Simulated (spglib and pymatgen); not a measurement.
## CeGaPd2: a form to analyse

CeGaPd₂: orthorhombic, a = 7.6359 Å, b = 7.0161 Å, c = 5.7726 Å, α = 90.00°, β = 90.00°, γ = 90.00°.

Q: Give the spacings of the planes (103) and (-1 3 2) and the angle between them.

A: d(103) = 1.866 Å, d(-1 3 2) = 1.768 Å, angle between normals 57.5°; both lie in the zone [-9 -5 3].

Q: Give the spacings of the planes (1 -1 2) and (122) and the angle between them.

A: d(1 -1 2) = 2.520 Å, d(122) = 2.140 Å, angle between normals 58.6°; both lie in the zone [-2 0 1].

Q: Give the spacings of the planes (0 -2 3) and (2 -1 0) and the angle between them.

A: d(0 -2 3) = 1.687 Å, d(2 -1 0) = 3.354 Å, angle between normals 76.7°; both lie in the zone [364].

Structure: Materials Project mp-639863, relaxed with DFT. Worked out with spglib and pymatgen to 0.01 Å.
